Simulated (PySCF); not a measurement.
Gas-phase reaction: SF6 → SF5 + F

Energies from PySCF (xtb for GFN2), thermal terms from the rigid-rotor harmonic-oscillator model, ideal gas at 1 bar. The comparison is the NASA 1993 polynomial table, which mixes measured and estimated data. After a fit of one offset per element over all species, the range-separated, M06-2X, PBE0/def2-QZVP and CCSD(T)/def2-TZVPP enthalpies, where run, lie to one side of the table for SF5 (+45 kJ/mol): a fault of the table's entry, another state or a shared error of the levels is possible; this was not checked at source. † marks an energy on the PBE0/def2-TZVP geometry and frequencies; other levels use their own. Open shells (unrestricted): SF5 (multiplicity 2), F (multiplicity 2, electronic degeneracy 6); the rest are closed-shell singlets. GFN2 has no spin-polarisation term. Spin-orbit splitting is ignored; it lowers the true energy and changes the entropy of F. The harmonic model lacks anharmonicity and excited electronic states, which grow with temperature; levels with a mode under 35 cm⁻¹ are left out. The table's entry may be an old estimate for SF5 (not checked at source).

ΔH° and ΔS° at 298 K: table 391 kJ, 172 J/K; BLYP/def2-TZVP† 372 kJ, 177 J/K; GFN2-xTB 426 kJ, 194 J/K; PBE/def2-SVP 408 kJ, 179 J/K; PBE/def2-TZVP† 409 kJ, 177 J/K.

With the heat capacities included, give log10 K at 1000, 1200, 1600, 1800, 2500 K for each.


```
T (K)  table  BLYP/def2-TZVP†  GFN2-xTB  PBE/def2-SVP  PBE/def2-TZVP†
-----  -----  ---------------  --------  ------------  --------------
1000   -11.2            -10.0     -11.9         -11.8           -12.0
1200    -7.8             -6.8      -8.2          -8.2            -8.4
1600    -3.5             -2.7      -3.5          -3.7            -3.9
1800    -2.1             -1.4      -2.0          -2.3            -2.4
2500     1.1              1.7       1.5           1.1             0.9
```
Ten kJ in ΔG° is worth 0.52 decades in K at 1000 K and 0.21 at 2500 K. Holding ΔH° and ΔS° at their 298 K values would give 0.8 (table), 1.5 (BLYP/def2-TZVP†), 1.2 (GFN2-xTB) at 2500 K.
